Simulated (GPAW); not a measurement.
Input and output of a self-consistent single point for KF (I4mm, 2 atoms in the cell) (GPAW).

Method: PBE, GPAW PAW datasets PBE (gpaw-data 1.0.1) (plane waves; GPAW 25.7.0).

```
CELL_PARAMETERS angstrom
      0.00000     2.68838     2.68838
      2.68838     0.00000     2.68838
      2.68838     2.68838     0.00000
ATOMIC_POSITIONS crystal
  K  0.00930 0.00930 0.99070
  F  0.50000 0.50000 0.50000
```

Reference input (self-consistent single point, DFT PBE, plane waves, GPAW PAW datasets PBE (gpaw-data 1.0.1)): mode = pw; ecut = 950 eV; xc = PBE; kpts = 4 4 4; mesh shift (steps) = 0 0 0; occupations.name = fermi-dirac; occupations.width = 0.05 eV; nbands = -4; convergence.density = 1e-05 e/electron; convergence.energy = 1e-05 eV/electron; convergence.bands = -2; symmetry.symmorphic = false. This run's input differs from it in these lines:

```diff
@@ -14,3 +14,3 @@
             xc='PBE',
-            kpts={'size': (4, 4, 4), 'gamma': True},
+            kpts=(10, 10, 10),
             occupations={'name': 'fermi-dirac', 'width': 0.05},
```

Output (repeated stretches shortened):

```
     iter     time        total  log10-change:
                         energy   eigst   dens
iter:   1 --:--:--    -9.201859   +2.22
iter:   2 --:--:--    -9.024602   +1.25  -1.25
iter:   3 --:--:--    -8.518979   +0.77  -1.29
iter:   4 --:--:--    -8.521203   -0.07  -1.45
iter:   5 --:--:--    -8.532079   -0.60  -1.47
   [... 3 lines left out ...]
iter:   9 --:--:--    -8.493430   -1.77  -2.46
iter:  10 --:--:--    -8.492638   -2.37  -2.63
iter:  11 --:--:--    -8.492366   -2.75  -3.06
iter:  12 --:--:--    -8.492365   -2.93  -3.70
iter:  13 --:--:--    -8.492364c  -3.07  -4.05
iter:  14 --:--:--    -8.492365c  -3.24  -4.09
   [... lines left out ...]
iter:  16 --:--:--    -8.492365c  -3.54  -4.03
iter:  17 --:--:--    -8.492364c  -3.72  -4.05
   [... 3 lines left out ...]
iter:  21 --:--:--    -8.492363c  -4.70  -4.32
iter:  22 --:--:--    -8.492363c  -4.87  -4.41
iter:  23 --:--:--    -8.492363c  -5.03  -4.45
iter:  24 --:--:--    -8.492363c  -5.36  -4.75
iter:  25 --:--:--    -8.492363c  -5.48  -5.01c
iter:  26 --:--:--    -8.492363c  -5.72  -5.05c
iter:  27 --:--:--    -8.492363c  -6.04  -4.92
iter:  28 --:--:--    -8.492363c  -6.46  -5.02c
iter:  29 --:--:--    -8.492363c  -6.88  -5.13c
iter:  30 --:--:--    -8.492363c  -7.07  -5.20c
iter:  31 --:--:--    -8.492363c  -7.49c -5.56c
Converged after 31 iterations.

Dipole moment: (0.000000, 0.000000, -1.024381) |e|*Ang

Energy contributions relative to reference atoms: (reference = -19096.334004)

Kinetic:         +5.678300
Potential:       -4.231799
External:        +0.000000
XC:              -9.284659
Entropy (-ST):   -0.000000
Local:           -0.654206
SIC:             +0.000000
--------------------------
Free energy:     -8.492363
Extrapolated:    -8.492363

Showing only first 2 kpts
 Kpt  Band  Eigenvalues  Occupancy
  0     6     -0.46732    2.00000
  0     7     -0.46171    2.00000
  0     8      5.89023    0.00000
  0     9      9.94917    0.00000

  1     6     -0.53551    2.00000
  1     7     -0.48312    2.00000
  1     8      6.38974    0.00000
  1     9      9.65461    0.00000

Fermi level: 1.13088

Gap: 6.164 eV
Transition (v -> c):
  (s=0, k=10, n=7, [0.05, 0.05, 0.05]) -> (s=0, k=10, n=8, [0.05, 0.05, 0.05])
No difference between direct/indirect transitions
Energy (eV): -8.492363

Forces in eV/Ang:
  0 K     0.00000    0.00000   -0.07369
  1 F     0.00000    0.00000    0.07368

Stress tensor:
    -0.000375     0.000000     0.000000
     0.000000    -0.000375     0.000000
     0.000000     0.000000    -0.001119
Stress (GPa, Voigt): [-0.0601 -0.0601 -0.1792  0.      0.      0.    ]
```

The run converged in 31 iterations. GPAW prints stress with tension positive. Against the reference run the free energy is nearly the same (within 1 meV/atom), the largest force stays at 0.074 eV/Å and the gap on the mesh goes from 6.086 to 6.164 eV. The full log also holds: “Note: your k-points are not as symmetric as your crystal!”.

At such cutoffs GPAW's stress carries a finite-basis (Pulay) error, which enters relaxed cells too; its log prints stress with tension positive.

The starting cell has typed, rounded lattice constants, without a prior relaxation at this level. Its lattice was rescaled by up to half a per cent. One atom was moved a little off its site on purpose. Another mesh or the band path of this cell gives a smaller gap, so this value is not converged in the mesh.

Cost on one core of a shared machine: roughly 6 min.
